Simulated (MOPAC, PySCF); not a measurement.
[W(F)2(CH3)4], neutral singlet in the gas phase. 

Cartesian coordinates (Å):
```xyz
19

W     -0.2387    -0.2178     0.1963
F     -1.6781    -1.1127     1.0343
F     -1.3486     1.1828    -0.4132
C      0.6089    -0.8354     2.0724
H     -0.0638    -0.4478     2.8578
H      1.6460    -0.5591     2.2930
H      0.5127    -1.9381     2.0672
C      0.9265     1.5406     0.6313
H      1.0157     2.0916    -0.3228
H      1.9184     1.4145     1.0796
H      0.2838     2.1394     1.3028
C     -0.5413    -1.3564    -1.5732
H     -1.6233    -1.2171    -1.7536
H     -0.3491    -2.4255    -1.3900
H      0.0231    -1.0289    -2.4575
C      1.7709    -0.8059    -0.3965
H      1.8055    -1.8947    -0.5744
H      2.5859    -0.5355     0.2869
H      1.9624    -0.3174    -1.3699
```
Charge 0, multiplicity 1.

All levels are single points at this geometry (r2SCAN-D4/def2-SVP); Pople sets use spherical d functions. Orbital energies aren't observables, and empty levels follow the basis.

| level | HOMO (eV) | LUMO (eV) | gap (eV) | dipole (D) | vertical IE, Delta-SCF (eV) |
|---|---|---|---|---|---|
| B3LYP-D3(BJ)/def2-TZVP in PySCF | -7.83 | -2.96 | 4.86 | 1.90 | – |
| PBE-D3(BJ)/def2-TZVP in PySCF | -6.73 | -3.62 | 3.11 | 1.61 | – |
| TPSSh-D3(BJ)/def2-TZVP in PySCF | -7.32 | -3.18 | 4.14 | 1.74 | – |
| B3LYP/6-311+G** (LANL2DZ on W) in PySCF | -8.02 | -3.30 | 4.72 | 2.40 | – |
| B3LYP/6-31G* (LANL2DZ on W) in PySCF | -7.72 | -2.90 | 4.82 | 1.89 | 9.70 |
| BP86/6-31G* (LANL2DZ on W) in PySCF | -6.70 | -3.64 | 3.06 | 1.58 | – |
| PBE/6-31G* (LANL2DZ on W) in PySCF | -6.61 | -3.52 | 3.09 | 1.58 | 9.30 |
| SVWN5/6-31G* (LANL2DZ on W) in PySCF | -6.69 | -3.71 | 2.98 | 1.67 | – |
| PM6 in MOPAC | -8.46 | 0.38 | 8.84 | 1.84 | – |
